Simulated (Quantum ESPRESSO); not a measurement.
Quadrupole interaction in KNa$_{3}$I$_{4}$ (changed cell)

```
CELL_PARAMETERS angstrom
      6.68901     0.00000     0.00000
      0.00000     6.68901     0.00000
      0.00000     0.00000     6.68901
ATOMIC_POSITIONS crystal
  K  0.00000 0.00000 0.00000
  I  0.50000 0.00000 0.00000
  Na 0.00000 0.50000 0.50000
  I  0.50000 0.50000 0.50000
  Na 0.50000 0.00000 0.50000
  I  0.00000 0.00000 0.50000
  Na 0.50000 0.50000 0.00000
  I  0.00000 0.50000 0.00000
```
The cell was made here from a computed Materials Project entry: one of 4 Na replaced by K, cell and atoms relaxed (PBE without dispersion, pw.x of a modified build of Quantum ESPRESSO, symmetry kept). The parent is NaI in Fm-3m. The swapped cell is a model, not a known phase. Stability against distortions was not tested.

Principal values are ordered |Vxx| ≤ |Vyy| ≤ |Vzz|, η = (Vxx − Vyy)/Vzz, and C_Q = eQVzz/h is given by its size. Cores are frozen. I had no test against all-electron runs. Spin–orbit coupling is left out, a limit on I. The structure is static (0 K, no zero-point motion).

Quadrupole moments taken as inputs (sizes, barn, from the tables of PySCF and pymatgen): ³⁹K 0.0585, ¹²⁷I 0.696, ²³Na 0.104.

**Question.** What do the calculations give at each independent site (field gradients by PBE PAW (JTH datasets; density from pw.x of Quantum ESPRESSO, gradients reconstructed from it by a script), 30 Ha, k-mesh 4×4×4 through Γ)?

**Answer.** 
| site | site symmetry | Vzz (a.u.) | η_Q | ∣C_Q∣ (MHz) |
|---|---|---|---|---|
| K (atom 1) | m-3m | 0 | – | 0 (³⁹K) |
| I1 (atoms 2, 6, 8) | 4/mmm | -0.948 | 0.00 | 155 (¹²⁷I) |
| Na (atoms 3, 5, 7) | 4/mmm | under 0.02 | – | under 0.49 (²³Na) |
| I2 (atom 4) | m-3m | 0 | – | 0 (¹²⁷I) |
